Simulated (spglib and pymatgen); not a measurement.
The cell below is in an arbitrary setting: basis, origin, orientation and order of atoms are not standard.

```cif
data_Cu6S8Sb2
_chemical_formula_sum 'Cu6 S8 Sb2'
_space_group_name_H-M_alt 'P 1'
_space_group_IT_number 1
_cell_length_a 9.81526
_cell_length_b 6.52661
_cell_length_c 7.56252
_cell_angle_alpha 90.000
_cell_angle_beta 140.398
_cell_angle_gamma 90.000
loop_
_space_group_symop_operation_xyz
  'x, y, z'
loop_
_atom_site_label
_atom_site_type_symbol
_atom_site_fract_x
_atom_site_fract_y
_atom_site_fract_z
_atom_site_occupancy
Cu1 Cu 0.70176 0.46388 0.76206 1
Cu2 Cu 0.70500 0.96887 0.01752 1
Cu3 Cu 0.20500 0.62591 0.51308 1
Cu4 Cu 0.20500 0.62591 0.01752 1
Cu5 Cu 0.70500 0.96887 0.51308 1
Cu6 Cu 0.20176 0.13090 0.76206 1
S1 S 0.59334 0.12850 0.65364 1
S2 S 0.56841 0.64211 0.86531 1
S3 S 0.06841 0.95267 0.86531 1
S4 S 0.09334 0.46628 0.65364 1
S5 S 0.56841 0.64211 0.39211 1
S6 S 0.06841 0.95267 0.39211 1
S7 S 0.56617 0.11612 0.12647 1
S8 S 0.06617 0.47866 0.12647 1
Sb1 Sb 0.20162 0.12889 0.26192 1
Sb2 Sb 0.70162 0.46589 0.26192 1
```

Question: Find the space group, the conventional cell and the occupied Wyckoff positions.

Answer: Orthorhombic, point group mm2, Pearson symbol oP16; the primitive cell holds 16 atoms. Sites, in one of the equivalent choices of origin:

Space group Pmn2₁ (No. 31); a = 7.5625 Å, b = 6.5266 Å, c = 6.2568 Å, α = 90.00°, β = 90.00°, γ = 90.00°

```tsv
atom	site	symmetry	x	y	z
Cu	4b	1	0.2478	0.6715	0.0074
Cu	2a	m..	0.5000	0.1665	0.0042
Sb	2a	m..	0.0000	0.1685	0.0040
S	4b	1	0.2366	0.6553	0.3708
S	2a	m..	0.0000	0.1689	0.3957
S	2a	m..	0.5000	0.1813	0.3686
```

The structure is the DFT-relaxed one (GGA, GGA+U or r2SCAN) of Materials Project entry mp-22171. By spglib and pymatgen, symprec 0.01 Å.
